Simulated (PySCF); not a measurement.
Gas-phase reaction: 2 SiF₂ + 2 H₂O + O = SiF(OH)₃ + SiHF₃

Method: PySCF energies (xtb for GFN2) plus ideal-gas RRHO corrections (1 bar). † marks an energy on the PBE0/def2-TZVP geometry and frequencies; other levels use their own. CCSD(T) freezes the core. 6-31G* has spherical d functions here. Open shells (unrestricted): O (multiplicity 3, electronic degeneracy 9); the rest are closed-shell singlets. GFN2 has no spin-polarisation term. Spin-orbit splitting is ignored; it lowers the true energy and changes the entropy of O. B3LYP is the form with VWN-RPA correlation. No R ln 2 is added for the mirror-image form of SiF(OH)₃. SiF(OH)₃: computed as isolated molecules; such fragments, hydroxides, amides, oligomers or adducts are transient or little studied in the gas. CCSD(T) isn't extrapolated to the basis-set limit; its ΔH°(298 K) is -1013.4 kJ in def2-SVP and -1093.4 kJ in def2-TZVPP. The harmonic model lacks anharmonicity and excited electronic states, which grow with temperature; levels with a mode under 35 cm⁻¹ are left out. Internal rotation in SiF(OH)₃ is treated as a harmonic vibration of one conformer, which makes the entropy rough. Warning, point group unlike the PBE0 one: SiF(OH)₃ (PBE/def2-SVP).

```tsv
level	ΔE electronic, kJ	ΔH°(298 K), kJ	ΔS°(298 K), J/K	ΔG°(1800 K), kJ
B3LYP/def2-TZVP†	-1084	-1067	-448	-297
BLYP/def2-TZVP†	-1044	-1027	-448	-257
CCSD(T)/def2-SVP†	-1030	-1013	-448	-243
CCSD(T)/def2-TZVPP†	-1110	-1093	-448	-323
GFN2-xTB	-1522	-1504	-441	-748
HF/6-31G*	-919	-902	-442	-137
PBE/def2-SVP	-1093	-1077	-432	-338
PBE/def2-TZVP†	-1100	-1083	-448	-312
PBE0/def2-QZVP†	-1112	-1095	-448	-325
PBE0/def2-SVP†	-1095	-1078	-448	-307
PBE0/def2-TZVP	-1119	-1103	-448	-332
```
ΔH° is lowest at GFN2-xTB and highest at HF/6-31G*. No reference value is set beside these.
